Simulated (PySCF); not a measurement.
Gas-phase reaction: 2 SiS + CS2 → 2 S2 + Si2C

Computed with PySCF and rigid-rotor harmonic-oscillator thermochemistry at 1 bar. Table values come from the NASA 1993 polynomials. S°(298 K) at PBE0/def2-TZVP differs from the NASA 1993 table for Si2C (+23 J/mol/K); whether the harmonic model or the table's entry is off was not settled. † marks an energy on the PBE0/def2-TZVP geometry and frequencies; other levels use their own. CCSD(T) freezes the core. 6-31G* has spherical d functions here. Open shells (unrestricted): S2 (multiplicity 3); the rest are closed-shell singlets. B3LYP is the form with VWN-RPA correlation. CCSD(T) isn't extrapolated to the basis-set limit; its ΔH°(298 K) is 496.5 kJ in def2-SVP and 462.9 kJ in def2-TZVPP. The harmonic model lacks anharmonicity and excited electronic states, which grow with temperature; levels with a mode under 35 cm⁻¹ are left out. The table's entry may be an old estimate for SiS, S2, Si2C (not checked at source). Warning, large T1 diagnostic: CS2, Si2C, SiS (CCSD(T)/def2-SVP†). Warning, point group unlike the PBE0 one: Si2C (B3LYP/6-31G*).

ΔH° and ΔS° at 298 K: table 464 kJ, 13 J/K; B3LYP/6-31G* 455 kJ, 28 J/K; BLYP/def2-TZVP† 444 kJ, 37 J/K; CCSD(T)/def2-SVP† 496 kJ, 37 J/K.

**Question.** With the heat capacities included, give log10 K at 500, 600, 1000, 1200, 1800 K for each.

**Answer.** 
| T (K) | table | B3LYP/6-31G* | BLYP/def2-TZVP† | CCSD(T)/def2-SVP† |
|---|---|---|---|---|
| 500 | -47.7 | -46.0 | -44.4 | -49.9 |
| 600 | -39.6 | -38.1 | -36.7 | -41.3 |
| 1000 | -23.5 | -22.2 | -21.3 | -24.0 |
| 1200 | -19.5 | -18.2 | -17.4 | -19.7 |
| 1800 | -12.7 | -11.6 | -11.0 | -12.6 |
Ten kJ in ΔG° is worth 1.04 decades in K at 500 K and 0.29 at 1800 K. Holding ΔH° and ΔS° at their 298 K values would give -12.8 (table), -11.7 (B3LYP/6-31G*), -10.9 (BLYP/def2-TZVP†) at 1800 K.
